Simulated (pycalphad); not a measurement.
Source of the numbers: pycalphad with the COST 507 light-alloy database (1999); pressure 1 atm. The data set is of 1999 and partly superseded. Amounts are mole fractions of atoms.

Question: Give the equilibrium state of Al-0.3Sn-6.12Zn (at.%) at 700 K.

Answer: 
```
T = 700.00 K, P = 101325 Pa, N = 1 mol of atoms
G = -26167 J/mol, H = 11690 J/mol, S = 54.08 J/(mol K)  (SER reference)
chemical potentials (J/mol): Al -25187, Sn -46289, Zn -40155
phase             fraction      x(Al)      x(Sn)      x(Zn)
FCC_A1              0.9957     0.9391   0.000507     0.0604
LIQUID              0.0043     0.1787     0.5784     0.2429
```

Question: Give the equilibrium state of Al-0.3Sn-6.12Zn (at.%) at 380 K.

Answer: FCC_A1, fraction 0.955, with <0.01 Sn, 2.0 Zn at.%; HCP_ZN, fraction 0.042, with <0.01 Sn, 99.86 Zn at.%; BCT_A5, fraction 0.003, with 99.52 Sn, 0.33 Zn at.%.

FCC_A1 is fcc; HCP_ZN is hcp (Zn); BCT_A5 is bct (Sn).
